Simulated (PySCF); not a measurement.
Gas-phase reaction: 5 (CH₃)₂NH = 5 CH₃NH₂ + C + 2 C₂H₅

Computed with PySCF (xtb for GFN2) and rigid-rotor harmonic-oscillator thermochemistry at 1 bar. † marks an energy on the PBE0/def2-TZVP geometry and frequencies; other levels use their own. Open shells (unrestricted): C (multiplicity 3), C₂H₅ (multiplicity 2); the rest are closed-shell singlets. GFN2 has no spin-polarisation term. Spin-orbit splitting is ignored; it lowers the true energy and changes the entropy of C.

r2SCAN/def2-TZVP† gives ΔH°(298 K) = 917 kJ.

**Question.** What do PBE/def2-SVP, GFN2-xTB, M06-2X/def2-TZVP† give?

**Answer.** PBE/def2-SVP: 1040 kJ; GFN2-xTB: 1460 kJ; M06-2X/def2-TZVP†: 964 kJ. For scale, ΔH°(298 K) is 917 kJ at this level, 952 kJ at ωB97M-V/def2-TZVP†, and runs from 616 to 1460 kJ over the 20 levels computed.
